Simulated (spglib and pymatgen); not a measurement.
Space group R-3, hexagonal axes (No. 148); a = 6.200 Å, b = 6.200 Å, c = 14.950 Å, α = 90.00°, β = 90.00°, γ = 120.00°

| atom | site | symmetry | x | y | z |
|---|---|---|---|---|---|
| Ba | 6c | 3. | 0.0000 | 0.0000 | 0.2523 |
| La | 3a | -3. | 0.0000 | 0.0000 | 0.0000 |
| Ta | 3b | -3. | 0.0000 | 0.0000 | 0.5000 |
| O | 18f | 1 | 0.1255 | 0.3657 | 0.0889 |

Task: Treat the ions as point charges Ba +2, La +3, Ta +5, O -2: what are the Madelung potentials and the lattice sum per formula unit?

Result: Ewald energy -342.09 eV per Ba2LaTaO6 (-33006 kJ/mol). Potentials: Ba (6c) -18.27 V, La (3a) -29.87 V, Ta (3b) -51.66 V, O (18f) 21.93 V (zero of potential: the cell average). This is the point-charge term alone, without repulsion, polarisation or covalency.

Coordinates from mp-13056 of the Materials Project (computed, not measured). Worked out with spglib and pymatgen to 0.01 Å.
